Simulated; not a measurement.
**Bands, cutoff and cost in G0W0 for BiP (buckled honeycomb monolayer)**

Wanted: a G0W0 gap for BiP (buckled honeycomb monolayer) that is converged in bands and cutoff, or an estimate of the limit.

Main program and level: unnamed code; G0W0 on PBEsol, plane waves, PAW; PAW set soft_1.

Most raw output is cut from this account.

### Step 1. The starting structure

The cell holds 2 atoms: 1 P and 1 Bi. Cell: a = 3.817 Å, b = 3.817 Å, c = 26.200 Å, α = 90.0°, β = 90.0°, γ = 120.0°. Vacuum lies along c.

The structure was relaxed with PBEsol. The runs that relaxed it are not among those shown. Spin-orbit coupling is left out unless a step names it. The Coulomb interaction is cut off across the vacuum.

### Step 2. 105 empty bands, screening to 27 eV

Now the one-shot GW correction: screening in the RPA, then the self-energy of the levels asked for. This step takes PAW set soft_1 files.

The input, input.yaml:

```yaml
crystal:
  lattice:
    - [3.8173747469, 0.0, 0.0]
    - [-1.9086873734, 3.3059435066, 0.0]
    - [0.0, 0.0, 26.2]
  atoms:
    - { symbol: P, position: [0.3333333333, 0.6666666667, 0.4718319318] }
    - { symbol: Bi, position: [0.6666666667, 0.3333333333, 0.5281680682] }
  periodic: [true, true, false]
kpoints:
  mp_grid: { grid: [6, 6, 1] }
hamiltonian:
  xc: pbesol
  pseudopotentials: { kind: paw, paw: { folder: soft_1 }, xc_functional: pbe }
scf:
  occupations: { method: fixed }
gw:
  n_empty_bands: 105
  ecut_chi: 27.0
  qp_bands: [v2, c2]
  qp_kpoints: band_edges
  screening: { model: contour_deformation }
```

Launch:

```
> dft run input.yaml --threads 4 --pin off --max-ram 17510MiB --backend cpu --events-out ev --progress --plain --runs-dir out
```

Elapsed: 19 s, on 4 threads of Arm Neoverse V1, shared host; peak memory 0.99 GiB.

Numbers from this step:

- bands summed: 115
- plane waves in the screening matrix: 113
- q-points in the mesh: 36
- G0W0 gap on the mesh: 1.940 eV
- k of the valence top: 0, 0, 0
- k of the conduction bottom: 0, 0.3333, 0
- starting gap on the mesh: 1.439 eV
- Z at the valence top: 0.7139
- Z at the conduction bottom: 0.7295
- least direct G0W0 gap on the computed points: 2.168 eV

The gap on the mesh goes from 1.44 eV to 1.94 eV, a correction of +0.50 eV. Between the two edge states, bare exchange in place of the xc potential would open the gap by 4.56 eV, and correlation takes back 4.06 eV.

### Step 3. 297 empty bands, screening to 54 eV

Another rung: the empty bands reach about as high as the screening cutoff, so the two stay in balance.

input.yaml, as its differences from that of step 2:

```diff
@@ -17,4 +17,4 @@
 gw:
-  n_empty_bands: 105
-  ecut_chi: 27.0
+  n_empty_bands: 297
+  ecut_chi: 54.0
   qp_bands: [v2, c2]
```

Elapsed: 84 s, on 4 threads; peak memory 2.6 GiB; 5.4 min of CPU time.

This step gave:

```yaml
bands_summed: 307
plane_waves_in_the_screening_matrix: 283
q_points_in_the_mesh: 36
g0w0_gap_on_the_mesh: 2.090 eV
k_of_the_valence_top: 0, 0, 0
k_of_the_conduction_bottom: 0, 0.3333, 0
starting_gap_on_the_mesh: 1.439 eV
z_at_the_valence_top: 0.7058
z_at_the_conduction_bottom: 0.7249
least_direct_g0w0_gap_on_the_computed_points: 2.292 eV
```

Against the run with 6×6×1 mesh, 105 empty bands, screening to 27 eV, PAW set soft_1 files, the gap moves by +0.15 eV.

### Step 4. 641 empty bands, screening to 90 eV

input.yaml, as its differences from that of step 3:

```diff
@@ -16,5 +16,6 @@
   occupations: { method: fixed }
+  convergence: { dr2_threshold: 1.0e-10 }
 gw:
-  n_empty_bands: 297
-  ecut_chi: 54.0
+  n_empty_bands: 641
+  ecut_chi: 90.0
   qp_bands: [v2, c2]
```

Run time: 7.2 min. Hardware: 4 threads; peak memory 7.3 GiB; 28 min of CPU time.

This step gave:

- bands summed: 651
- plane waves in the screening matrix: 587
- G0W0 gap on the mesh: 2.195 eV
- k of the valence top: 0, 0, 0
- k of the conduction bottom: 0, 0.3333, 0
- starting gap on the mesh: 1.439 eV
- least direct G0W0 gap on the computed points: 2.364 eV

Against the run with 6×6×1 mesh, 297 empty bands, screening to 54 eV, PAW set soft_1 files, the gap moves by +0.10 eV.

### Step 5. Changing the k mesh: 3×3×1 mesh, 297 empty bands, screening to 54 eV, PAW set soft_1 files

Only the mesh changes. It samples the long-range screening, which converges on its own terms. Bands and cutoff differ from the step before, so it is read against an earlier run that matches them.

input.yaml, as its differences from that of step 4:

```diff
@@ -10,3 +10,3 @@
 kpoints:
-  mp_grid: { grid: [6, 6, 1] }
+  mp_grid: { grid: [3, 3, 1] }
 hamiltonian:
@@ -16,6 +16,5 @@
   occupations: { method: fixed }
-  convergence: { dr2_threshold: 1.0e-10 }
 gw:
-  n_empty_bands: 641
-  ecut_chi: 90.0
+  n_empty_bands: 297
+  ecut_chi: 54.0
   qp_bands: [v2, c2]
```

The job ended after 25 s (4 threads; peak memory 1.9 GiB).

Numbers from this step:

| Quantity | Value |
| --- | --- |
| bands summed | 307 |
| plane waves in the screening matrix | 283 |
| G0W0 gap on the mesh | 1.684 eV |
| k of the valence top | 0, 0, 0 |
| k of the conduction bottom | 0, 0.3333, 0 |
| starting gap on the mesh | 1.377 eV |
| least direct G0W0 gap on the computed points | 1.891 eV |

Against the run with 6×6×1 mesh, 297 empty bands, screening to 54 eV, PAW set soft_1 files, the gap moves by −0.41 eV, while the start moved by −0.06 eV.

### Step 6. Changing the k mesh: 9×9×1 mesh, 297 empty bands, screening to 54 eV, PAW set soft_1 files

input.yaml, as its differences from that of step 5:

```diff
@@ -10,3 +10,3 @@
 kpoints:
-  mp_grid: { grid: [3, 3, 1] }
+  mp_grid: { grid: [9, 9, 1] }
 hamiltonian:
```

The job ended after 4.1 min (4 threads; peak memory 2.5 GiB; 16 min of CPU time).

Numbers from this step:

```
bands summed                                 : 307
plane waves in the screening matrix          : 283
G0W0 gap on the mesh                         : 2.177 eV
k of the valence top                         : 0, 0, 0
k of the conduction bottom                   : 0, 0.3333, 0
starting gap on the mesh                     : 1.445 eV
least direct G0W0 gap on the computed points : 2.370 eV
```

Against the run with 3×3×1 mesh, 297 empty bands, screening to 54 eV, PAW set soft_1 files, the gap moves by +0.49 eV, while the start moved by +0.07 eV.

### Step 7. Convergence and cost

Times are wall times on 4 threads of Arm Neoverse V1, shared host, good to a factor of about two.

| mesh | files | frequency | bands summed | cutoff (eV) | start (eV) | G0W0 (eV) | time | host memory (GiB) |
| --- | --- | --- | --- | --- | --- | --- | --- | --- |
| 6×6×1 | PAW set soft_1 | contour deformation | 115 | 27 | 1.439 | 1.940 | 19 s | 0.99 |
| 6×6×1 | PAW set soft_1 | contour deformation | 307 | 54 | 1.439 | 2.090 | 84 s | 2.6 |
| 6×6×1 | PAW set soft_1 | contour deformation | 651 | 90 | 1.439 | 2.195 | 7.2 min | 7.3 |
| 3×3×1 | PAW set soft_1 | contour deformation | 307 | 54 | 1.377 | 1.684 | 25 s | 1.9 |
| 9×9×1 | PAW set soft_1 | contour deformation | 307 | 54 | 1.445 | 2.177 | 4.1 min | 2.5 |

The parts of the quasiparticle energy at the two band edges (eV; QP = start + Σx + Σc − Vxc):

| run | edge | start | Σx | Σc | Vxc | Z | QP |
| --- | --- | --- | --- | --- | --- | --- | --- |
| 115 bands | valence top | -5.15 | -15.66 | 1.37 | -14.46 | 0.71 | -4.98 |
| 115 bands | conduction bottom | -3.71 | -7.97 | -2.69 | -11.34 | 0.73 | -3.04 |
| 307 bands | valence top | -5.15 | -15.66 | 1.02 | -14.46 | 0.71 | -5.33 |
| 307 bands | conduction bottom | -3.71 | -7.97 | -2.89 | -11.34 | 0.72 | -3.23 |
| 651 bands | valence top | -5.15 | -15.66 | 0.77 | -14.46 | 0.70 | -5.57 |
| 651 bands | conduction bottom | -3.71 | -7.97 | -3.04 | -11.34 | 0.72 | -3.38 |

### Step 8. Outcome

| Item | Value |
| --- | --- |
| 115 bands, 27 eV | 1.940 eV |
| 307 bands, 54 eV | 2.090 eV |
| 651 bands, 90 eV | 2.195 eV |
| estimated limit in bands and cutoff | 2.29 eV |
| mesh and start | 6×6×1, PBEsol |

**Reading.** A line in one over the bands through the two highest rungs gives 2.29 eV, +0.09 eV from the top rung; the pair below gives 2.18 eV, so the estimate is still climbing. The rungs stand 0.35 eV (115 bands), 0.20 eV (307 bands) and 0.09 eV (651 bands) from it. From 115 to 651 bands the gap moves by +0.26 eV while the time grows 23-fold. Σc changes by −0.60 eV at the valence top and −0.34 eV at the conduction bottom, so the levels themselves move more than the gap between them. On the 3×3×1 mesh in place of 6×6×1 the gap differs by −0.41 eV, of which −0.06 eV is already in the start. On the 9×9×1 mesh in place of 6×6×1 the gap differs by +0.09 eV, of which +0.01 eV is already in the start. The cheapest rung within 0.1 eV of this estimate is that with 651 bands (7.2 min). Where an edge is built on 6p states of lead, bismuth or thallium, scalar-relativistic gaps usually stand too wide, by a few tenths to over one eV. The mesh in the plane is coarse for a sheet; gap and any exciton binding can still move on denser ones. The many-body steps are scalar-relativistic: spin-orbit coupling is not in them.

[Paths, hosts, dates, memory and timing lines, banners, echoed tables and standing remarks are left out of the program output.]

[Logs are printed without paths, hosts, clocks, repeated set-up lines and the standing remarks that a program may print on its own settings, such as how far it seeks lower states.]

[Runs of the session that timed out or met a known fault of the program may be left out.]

[Cells called generated may have been cut or substituted from an entry of the Crystallography Open Database or the Materials Project.]

[Hosts, paths, dates, database ids (printed as entryN), source tags and the programs' standing remarks are cut or masked in the printed files.]
